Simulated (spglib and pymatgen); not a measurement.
```cif
data_Ca4Hf4S12
_chemical_formula_sum 'Ca4 Hf4 S12'
_space_group_name_H-M_alt 'Pnma'
_space_group_IT_number 62
_space_group_name_Hall '-P 2ac 2n'
_cell_length_a 7.01785
_cell_length_b 9.59823
_cell_length_c 6.56027
_cell_angle_alpha 90.000
_cell_angle_beta 90.000
_cell_angle_gamma 90.000
loop_
_atom_site_label
_atom_site_type_symbol
_atom_site_symmetry_multiplicity
_atom_site_Wyckoff_symbol
_atom_site_fract_x
_atom_site_fract_y
_atom_site_fract_z
_atom_site_occupancy
Ca1 Ca 4 c 0.08932 0.25000 0.02810 1
Hf1 Hf 4 b 0.00000 0.00000 0.50000 1
S1 S 4 c 0.03271 0.75000 0.38021 1
S2 S 8 d 0.30960 0.06120 0.31659 1
```

Task: List the strongest reflections for Fe Kα radiation (λ = 1.93735 Å).

Result: Simulated powder pattern, Fe Kα, λ = 1.93735 Å (kinematic, ideal powder, no thermal factors, no anomalous dispersion; the 30 strongest lines at most, above 1 %, up to 2θ = 90°):

| 2θ (°) | d (Å) | I/Imax (%) | hkl |
|---|---|---|---|
| 23.29 | 4.799 | 39 | (020) |
| 23.32 | 4.792 | 85 | (101) |
| 32.05 | 3.509 | 26 | (200) |
| 33.20 | 3.391 | 100 | (121) |
| 34.35 | 3.280 | 21 | (002) |
| 39.37 | 2.876 | 5.1 | (031) |
| 39.91 | 2.839 | 5.1 | (112) |
| 40.00 | 2.833 | 8.2 | (220) |
| 41.92 | 2.708 | 9.0 | (022) |
| 47.62 | 2.400 | 19 | (040) |
| 47.69 | 2.396 | 31 | (202) |
| 52.16 | 2.203 | 23 | (301) |
| 53.68 | 2.146 | 24 | (141) |
| 53.72 | 2.144 | 28 | (222) |
| 55.29 | 2.088 | 8.9 | (103) |
| 57.86 | 2.002 | 20 | (321) |
| 58.56 | 1.981 | 16 | (240) |
| 60.02 | 1.937 | 15 | (042) |
| 60.79 | 1.914 | 35 | (123) |
| 69.68 | 1.696 | 16 | (242) |
| 72.01 | 1.648 | 6.5 | (420) |
| 73.29 | 1.623 | 15 | (341) |
| 75.91 | 1.575 | 5.8 | (143) |
| 77.24 | 1.552 | 4.8 | (024) |
| 79.34 | 1.517 | 11 | (161) |
| 79.45 | 1.516 | 7.0 | (323) |
| 81.38 | 1.486 | 4.0 | (204) |
| 82.27 | 1.472 | 11 | (422) |
| 86.08 | 1.419 | 9.7 | (224) |
| 89.78 | 1.373 | 4.7 | (501) |

The structure is the DFT-relaxed one (GGA, GGA+U or r2SCAN) of Materials Project entry mp-1190098. (spglib and pymatgen; tolerance 0.01 Å.)
